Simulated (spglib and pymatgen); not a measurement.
Space group P-1 (No. 2); a = 6.5409 Å, b = 6.7488 Å, c = 7.0223 Å, α = 101.81°, β = 96.43°, γ = 94.65°

```tsv
atom	site	symmetry	x	y	z
Zn	1a	-1	0.0000	0.0000	0.0000
H	2i	1	0.2021	0.0668	0.3896
H	2i	1	0.1827	0.8313	0.2933
H	2i	1	0.2989	0.1527	0.8195
H	2i	1	0.3911	0.1827	0.0426
H	2i	1	0.8158	0.3237	0.1711
H	2i	1	0.0570	0.4023	0.1897
S	2i	1	0.4934	0.5464	0.3584
O	2i	1	0.3585	0.2704	0.6060
O	2i	1	0.2764	0.5829	0.3120
O	2i	1	0.5549	0.3701	0.2240
O	2i	1	0.1234	0.9595	0.2856
O	2i	1	0.2939	0.0934	0.9359
O	2i	1	0.9456	0.2995	0.1153
```

Primitive lattice vectors (Å):
```
 6.5409   0.0000   0.0000
-0.5467   6.7266   0.0000
-0.7861  -1.5057   6.8138
```

### Question
Give the reciprocal lattice vectors (with 2π) and the volume of the Brillouin zone.

### Answer
rows in 1/Å:
```
0.9606  0.0781  0.1281
0.0000  0.9341  0.2064
0.0000  0.0000  0.9221
```

Zone volume 0.8274 Å⁻³.

### Question
Reduce the Γ-centred 6×6×6 Monkhorst–Pack mesh by symmetry and time reversal: how many points are left?

### Answer
112 of 216.

Coordinates from mp-24345 of the Materials Project (computed, not measured). By spglib and pymatgen, symprec 0.01 Å.
